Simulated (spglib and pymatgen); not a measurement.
Space group P6₃/mmc (No. 194); a = 3.9092 Å, b = 3.9092 Å, c = 5.3035 Å, α = 90.00°, β = 90.00°, γ = 120.00°

| atom | site | symmetry | x | y | z |
|---|---|---|---|---|---|
| Co | 2a | -3m. | 0.0000 | 0.0000 | 0.0000 |
| Te | 2c | -6m2 | 0.3333 | 0.6667 | 0.2500 |

Q: What layers does a cut along (100) meet, and what is the surface unit cell?

A: Surface mesh 3.909 Å × 5.304 Å, angle 90.0°, area 20.73 Å². The stacking repeats (up to a lateral shift) every 3.385 Å. Layers (atoms within 0.1 Å grouped), per mesh:

```json
[
 {"layer": "1", "height (Å)": "0.00", "atoms": "Co2", "gap to next (Å)": "1.13"},
 {"layer": "2", "height (Å)": "1.13", "atoms": "Te", "gap to next (Å)": "1.13"},
 {"layer": "3", "height (Å)": "2.26", "atoms": "Te", "gap to next (Å)": "1.13"}
]
```

Structure: Materials Project mp-788, relaxed with DFT. (spglib and pymatgen; tolerance 0.01 Å.)
